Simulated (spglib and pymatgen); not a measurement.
**BaEr₂CoO₅ structure problem**

Given:

```
CELL_PARAMETERS angstrom
     -1.82949     2.85753     5.74010
      1.82949    -2.85753     5.74010
      1.82949     2.85753    -5.74010
ATOMIC_POSITIONS crystal
  Ba 0.00000 0.50000 0.50000
  Er 0.29508 0.29508 0.00000
  Er 0.70492 0.70492 0.00000
  Co 0.50000 0.00000 0.50000
  O  0.58828 0.84685 0.74143
  O  0.41172 0.15315 0.25857
  O  0.10542 0.84685 0.25857
  O  0.89458 0.15315 0.74143
  O  0.50000 0.50000 0.00000
```

Task: Reduce this cell to its standard setting and name the space group.

Result: Orthorhombic, point group mmm, Pearson symbol oI18; the primitive cell holds 9 atoms. Sites, in one of the equivalent choices of origin:

Space group Immm (No. 71); a = 3.6590 Å, b = 5.7151 Å, c = 11.4802 Å, α = β = γ = 90.00°

```
atom  site  symmetry       x       y       z
----  ----  --------  ------  ------  ------
Ba      2b       mmm  0.5000  0.0000  0.0000
Er      4i       mm2  0.0000  0.0000  0.2951
Co      2d       mmm  0.0000  0.5000  0.0000
O       8l       m..  0.0000  0.2586  0.1532
O       2c       mmm  0.0000  0.0000  0.5000
```

Coordinates from mp-18746 of the Materials Project (computed, not measured). Worked out with spglib and pymatgen to 0.01 Å.
